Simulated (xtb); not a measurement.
C4H11O2Si (SMILES [CH2][Si](C)(OC)OC), doublet, at a GFN2-xTB geometry; GFN2-xTB in xtb.

Here is a job for xtb.
```
$ xtb mol.xyz --gfn 2 --uhf 1 --etemp 10000 --json

# file mol.xyz
18

C     -0.65835587    -0.73432198    -1.77604633
Si    -0.16692379    -0.30798811    -0.03364821
C     -0.07708505    -1.87512626     1.04903813
O      1.23954275     0.53166448    -0.00132016
C      2.49755544     0.13109367    -0.45336822
O     -1.25083646     0.61161405     0.74902571
C     -1.61521584     1.93310563     0.47321147
H     -1.68802669    -0.83536596    -2.07212133
H      0.04332067    -1.08794366    -2.51220971
H      0.26117984    -1.63086485     2.05094404
H      0.61669214    -2.59399222     0.62481155
H     -1.04380904    -2.35707328     1.13132761
H      2.79256428    -0.81936953    -0.00213440
H      3.21647159     0.90112387    -0.17005101
H      2.50245277     0.01830605    -1.54034487
H     -2.15567110     1.99188037    -0.47472399
H     -2.26404350     2.27469779     1.28072755
H     -0.73524029     2.57570009     0.41619484
```

What the program printed (banner, timings and long lists left out):

```
   ID    Z sym.   atoms
    1    6 C      1, 3, 5, 7
    2   14 Si     2
    3    8 O      4, 6
    4    1 H      8-18

           -------------------------------------------------
          |                Calculation Setup                |
           -------------------------------------------------

           -------------------------------------------------
          |                 G F N 2 - x T B                 |
           -------------------------------------------------

          ...................................................
          :                      SETUP                      :
          :.................................................:
          :  # basis functions                  45          :
          :  # atomic orbitals                  44          :
          :  # shells                           26          :
          :  # electrons                        43          :
          :  max. iterations                   250          :
          :  Hamiltonian                  GFN2-xTB          :
          :  restarted?                      false          :
          :  GBSA solvation                  false          :
          :  PC potential                    false          :
          :  electronic temp.        10000.0000000     K    :
          :  accuracy                    1.0000000          :
          :  -> integral cutoff          0.2500000E+02      :
          :  -> integral neglect         0.1000000E-07      :
          :  -> SCF convergence          0.1000000E-05 Eh   :
          :  -> wf. convergence          0.1000000E-03 e    :
          :  Broyden damping             0.4000000          :
          :  net charge                          0          :
          :  unpaired electrons                  1          :
          ...................................................

 iter      E             dE          RMSdq      gap      omega  full diag
   1    -24.2113127 -0.242113E+02  0.578E+00    6.58       0.0  T
   2    -24.2859114 -0.745987E-01  0.467E+00    4.69       1.0  T
   3    -24.2892527 -0.334122E-02  0.208E+00    6.25       1.0  T
   4    -24.2914342 -0.218150E-02  0.176E+00    4.79       1.0  T
   5    -24.3083557 -0.169215E-01  0.759E-01    5.30       1.0  T
   6    -24.3101514 -0.179574E-02  0.196E-01    5.55       1.0  T
   7    -24.3101979 -0.465514E-04  0.828E-02    5.58       1.0  T
   8    -24.3101936  0.435986E-05  0.345E-02    5.59       1.0  T
   9    -24.3102058 -0.121891E-04  0.117E-02    5.58       2.0  T
  10    -24.3102060 -0.228822E-06  0.392E-03    5.58       6.0  T
  11    -24.3102060 -0.236262E-07  0.142E-03    5.58      16.6  T
  12    -24.3102060 -0.605834E-09  0.756E-04    5.58      31.2  T
  13    -24.3102060 -0.104656E-08  0.214E-04    5.58     110.1  T

   *** convergence criteria satisfied after 13 iterations ***

         :::::::::::::::::::::::::::::::::::::::::::::::::::::
         ::                     SUMMARY                     ::
         :::::::::::::::::::::::::::::::::::::::::::::::::::::
         :: total energy             -24.050903367800 Eh    ::
         :: gradient norm              0.028692864882 Eh/a0 ::
         :: HOMO-LUMO gap              5.584039562960 eV    ::
         ::.................................................::
         :: SCC energy               -24.310126617873 Eh    ::
         :: -> isotropic ES            0.055883730330 Eh    ::
         :: -> anisotropic ES          0.005572166471 Eh    ::
         :: -> anisotropic XC          0.003137661851 Eh    ::
         :: -> dispersion             -0.011302022864 Eh    ::
         :: repulsion energy           0.259223250073 Eh    ::
         :: add. restraining           0.000000000000 Eh    ::
         :: total charge              -0.000000000000 e     ::
         :::::::::::::::::::::::::::::::::::::::::::::::::::::

           -------------------------------------------------
          |                Property Printout                |
[...]
        44                          0.8418520              22.9080
      -------------------------------------------------------------
                  HL-Gap            0.2052097 Eh            5.5840 eV
             Fermi-level           -0.2684853 Eh           -7.3059 eV

     #   Z          covCN         q      C6AA      α(0)
     1   6 C        2.732    -0.234    34.257     9.582
     2  14 Si       3.411     0.562   104.183    20.042
     3   6 C        3.649    -0.190    24.605     7.126
     4   8 O        1.621    -0.347    19.875     6.017
     5   6 C        3.679     0.039    20.133     6.427
     6   8 O        1.621    -0.347    19.868     6.016
     7   6 C        3.688     0.038    20.126     6.421
     8   1 H        0.926     0.042     2.416     2.431
     9   1 H        0.926     0.038     2.481     2.463
    10   1 H        0.925     0.046     2.376     2.411
    11   1 H        0.925     0.022     2.707     2.573
    12   1 H        0.925     0.041     2.440     2.442
    13   1 H        0.924     0.038     2.478     2.462
    14   1 H        0.924     0.057     2.237     2.339
    15   1 H        0.924     0.046     2.370     2.407
    16   1 H        0.924     0.045     2.382     2.414
    17   1 H        0.924     0.057     2.236     2.338
    18   1 H        0.924     0.048     2.341     2.393

 Mol. C6AA /au·bohr⁶  :       3082.402162
 Mol. C8AA /au·bohr⁸  :      83591.720940
 Mol. α(0) /au        :         88.305765

Wiberg/Mayer (AO) data.
largest (>0.10) Wiberg bond orders for each atom

 ---------------------------------------------------------------------------
     #   Z sym  total        # sym  WBO       # sym  WBO       # sym  WBO
 ---------------------------------------------------------------------------
     1   6 C    3.106 --     2 Si   1.058     9 H    0.966     8 H    0.964
     2  14 Si   3.939 --     1 C    1.058     4 O    1.048     6 O    1.048
                             3 C    0.775
     3   6 C    3.844 --    11 H    0.992    12 H    0.985    10 H    0.976
                             2 Si   0.775
     4   8 O    2.190 --     2 Si   1.048     5 C    1.008
     5   6 C    3.925 --     4 O    1.008    13 H    0.976    15 H    0.973
                            14 H    0.972
     6   8 O    2.185 --     2 Si   1.048     7 C    1.003
     7   6 C    3.916 --     6 O    1.003    18 H    0.974    16 H    0.972
                            17 H    0.971
     8   1 H    0.976 --     1 C    0.964
     9   1 H    0.978 --     1 C    0.966
    10   1 H    0.983 --     3 C    0.976
    11   1 H    0.988 --     3 C    0.992
    12   1 H    0.986 --     3 C    0.985
    13   1 H    0.987 --     5 C    0.976
    14   1 H    0.986 --     5 C    0.972
    15   1 H    0.985 --     5 C    0.973
    16   1 H    0.983 --     7 C    0.972
    17   1 H    0.985 --     7 C    0.971
    18   1 H    0.984 --     7 C    0.974
 ---------------------------------------------------------------------------

Topologies differ in total number of bonds
Writing topology from bond orders to xtbtopo.mol

molecular dipole:
                 x           y           z       tot (Debye)
 q only:        0.319       0.184      -0.190
   full:        0.518       0.145       0.016       1.369
molecular quadrupole (traceless):
                xx          xy          yy          xz          yz          zz
 q only:        3.083      -3.075       0.697      -1.153      -0.036      -3.779
  q+dip:        2.134      -2.425      -0.345      -0.229       0.253      -1.790
   full:        3.383      -3.761       0.856      -1.151      -0.410      -4.239

           -------------------------------------------------
          | TOTAL ENERGY              -24.050903367800 Eh   |
          | GRADIENT NORM               0.028692864882 Eh/α |
          | HOMO-LUMO GAP               5.584039562960 eV   |
           -------------------------------------------------

normal termination of xtb
```
